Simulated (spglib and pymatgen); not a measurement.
Simulated powder pattern, Fe Kα, λ = 1.93735 Å (kinematic, ideal powder, no thermal factors, no anomalous dispersion; the 14 strongest lines at most, above 1 %, up to 2θ = 90°):

```csv
2θ (°),I/Imax (%)
35.53,46
36.38,53
39.78,61
41.19,100
41.75,32
42.00,41
42.34,40
42.47,27
45.52,28
46.07,70
50.60,47
54.06,29
56.31,60
67.71,26
```

Problem. To which candidate does the pattern belong?
(A) Ho3NiGe2, Pnma (No. 62), a = 11.3272 Å, b = 4.1468 Å, c = 11.2406 Å, α = β = γ = 90.00°
(B) Er3NiGe2, Pnma (No. 62), a = 11.2115 Å, b = 4.1057 Å, c = 11.1398 Å, α = β = γ = 90.00°
(C) Ca4Ni4Ge3, Cmcm (No. 63), a = 4.1760 Å, b = 10.3851 Å, c = 19.8288 Å, α = β = γ = 90.00°
(D) Er6NiI10, P-1 (No. 2), a = 7.5866 Å, b = 9.5258 Å, c = 9.5358 Å, α = 107.22°, β = 96.98°, γ = 104.74°

Solution. B, Er3NiGe2, Pnma (No. 62), a = 11.2115 Å, b = 4.1057 Å, c = 11.1398 Å, α = β = γ = 90.00°

Other candidates: Ca4Ni4Ge3, DFT-relaxed, Materials Project mp-1192309; Er6NiI10, DFT-relaxed, Materials Project mp-1188388; Ho3NiGe2, DFT-relaxed, Materials Project mp-1190282.

Coordinates from mp-1213162 of the Materials Project (computed, not measured). (spglib and pymatgen; tolerance 0.01 Å.)
